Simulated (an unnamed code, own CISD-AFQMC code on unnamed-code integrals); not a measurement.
CH2S, SMILES `C=S` (lower singlet) (charge 0, multiplicity 1). This singlet lies 1.88 eV below the relaxed triplet at the level composite: frozen-core CCSD(T) with HF/cc-pVQZ and the correlation energy extrapolated as X^-3 from cc-pVTZ and cc-pVQZ, plus phaseless AFQMC minus CCSD(T) in cc-pVTZ // B3LYP-D3(BJ)/def2-TZVP (unnamed code).

Z-matrix (Å, degrees):
```
C
H 1 1.0888
H 1 1.0888 2 115.51
S 1 1.6055 2 122.25 3 -180.00
```
Charge 0, spin multiplicity 1.

Frozen-core correlation energies in cc-pVDZ at a geometry from B3LYP-D3(BJ)/def2-TZVP, on an HF energy of -436.52918 Ha (<S^2> = 0.00, restricted and unstable towards unrestricted orbitals). Wave-function levels are from the unnamed code, the walk from an own CISD-AFQMC code on the unnamed code integrals (time step 0.005/Ha, trial state from CCSD amplitudes, largest double 0.15).

```csv
level,correlation energy (mHa)
MP2,-266.0
CCSD,-292.2
CCSD(T),-303.1
CCSDTQ,-304.5
```

Task: What correlation energy does phaseless AFQMC give, and where does it lie among these levels?

Result: -304.2 ± 0.4 mHa (one standard error). AFQMC minus each level: MP2 -38.1 mHa, CCSD -12.0 mHa, CCSD(T) -1.1 mHa, CCSDTQ +0.4 mHa.
